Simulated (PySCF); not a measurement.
System: C2H3O2 (charge +1, singlet). It need not be the lowest isomer of its formula. 
Coordinates optimised at B3LYP-D3(BJ)/def2-TZVP (unnamed code):
SMILES: O=CC=[OH+]
```xyz
7

C     -0.0571     0.6811     0.0095
C     -0.0452    -0.8384    -0.0184
O      0.9631     1.3999     0.0827
H     -1.0117     1.2091    -0.0364
O     -1.1052    -1.3812    -0.0906
H      0.9337    -1.3460     0.0293
H      1.8287     0.9312     0.1244
```
Charge +1, spin multiplicity 1.

Dispersion corrections to the total energy (kcal/mol) from the dftd3 and dftd4 libraries through PySCF: D3(BJ) without and D4 with the three-body term, each with the damping fitted for the functional named.

```json
[
 {"functional": "B2PLYP", "D3(BJ)": "-1.71", "D4": "[?]"},
 {"functional": "B3LYP", "D3(BJ)": "-3.88", "D4": "-2.72"},
 {"functional": "BLYP", "D3(BJ)": "-4.80", "D4": "-3.91"},
 {"functional": "PW6B95", "D3(BJ)": "-0.99", "D4": "-1.51"},
 {"functional": "B2GP-PLYP", "D3(BJ)": "-1.21", "D4": "[?]"},
 {"functional": "PBE", "D3(BJ)": "-2.29", "D4": "-1.70"},
 {"functional": "PBE0", "D3(BJ)": "[?]", "D4": "-1.40"}
]
```

### Question
What belongs in the gaps?

### Answer

- B2PLYP, D4: -1.17
- B2GP-PLYP, D4: -0.69
- PBE0, D3(BJ): -1.89
